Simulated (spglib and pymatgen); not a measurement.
Total pair distribution g(r) of the ideal crystal, all pairs weighted alike, broadened by a Gaussian of σ = 0.08 Å:

```
r (Å) | g(r)
      2.5 |  0.00
      2.6 |  0.04
      2.7 | #### 0.68
      2.8 | ############## 2.46
      2.9 | ########### 1.93
      3.0 | ### 0.62
      3.1 | ### 0.59
      3.2 | ### 0.47
      3.3 | ###### 1.00
      3.4 | ########## 1.71
      3.5 | ##################### 3.87
      3.6 | ############################## 5.40
      3.7 | ###################### 4.01
      3.8 | ####### 1.30
      3.9 | # 0.21
      4.0 |  0.02
      4.1 |  0.09
      4.2 | ## 0.29
      4.3 | # 0.20
      4.4 |  0.03
      4.5 |  0.00
      4.6 |  0.00
      4.7 |  0.01
      4.8 | # 0.13
      4.9 | #### 0.69
      5.0 | ###### 1.02
      5.1 | ##### 0.91
      5.2 | ######## 1.37
      5.3 | ####### 1.22
      5.4 | ##### 0.88
      5.5 | ###### 1.14
      5.6 | ###### 1.07
      5.7 | ####### 1.31
      5.8 | ########## 1.73
      5.9 | ########### 1.96
      6.0 | ############ 2.07
```

Problem. To which candidate does the pair distribution belong?
(A) Y4MgIr, F-43m (No. 216), a = b = c = 13.7840 Å, α = β = γ = 90.00°
(B) Y2Si5Ir3, Ibam (No. 72), a = 9.9868 Å, b = 11.4628 Å, c = 5.8490 Å, α = β = γ = 90.00°
(C) Y(BIr)4, P4₂/n, origin choice 1 (No. 86), a = b = 7.6150 Å, c = 3.9728 Å, α = β = γ = 90.00°
(D) Y2(Al3Ir)3, Cmcm (No. 63), a = 12.9685 Å, b = 7.5631 Å, c = 9.4401 Å, α = β = γ = 90.00°

Solution. A, Y4MgIr, F-43m (No. 216), a = b = c = 13.7840 Å, α = β = γ = 90.00°

Other candidates: Y(BIr)4, DFT-relaxed, Materials Project mp-981396; Y2Si5Ir3, DFT-relaxed, Materials Project mp-1189012; Y2(Al3Ir)3, DFT-relaxed, Materials Project mp-1207707.

Structure: Materials Project mp-1207822, relaxed with DFT. Analysis: spglib and pymatgen, 0.01 Å.
